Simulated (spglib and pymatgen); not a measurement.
## LaMgCu in P-62m

Space group P-62m (No. 189); a = b = 7.8366 Å, c = 4.0247 Å, α = β = 90.00°, γ = 120.00°

```tsv
atom	site	symmetry	x	y	z
La	3f	m2m	0.0000	0.5784	0.0000
Mg	3g	m2m	0.7673	0.7673	0.5000
Cu	2d	-6..	0.3333	0.6667	0.5000
Cu	1a	-62m	0.0000	0.0000	0.0000
```

Q: List all atoms of the conventional cell.

A: 9 atoms, in fractional coordinates:

```
atom       x       y       z
----  ------  ------  ------
La    0.0000  0.5784  0.0000
La    0.4216  0.4216  0.0000
La    0.5784  0.0000  0.0000
Mg    0.0000  0.2327  0.5000
Mg    0.2327  0.0000  0.5000
Mg    0.7673  0.7673  0.5000
Cu    0.3333  0.6667  0.5000
Cu    0.6667  0.3333  0.5000
Cu    0.0000  0.0000  0.0000
```

The structure is the DFT-relaxed one (GGA, GGA+U or r2SCAN) of Materials Project entry mp-1206944. Worked out with spglib and pymatgen to 0.01 Å.
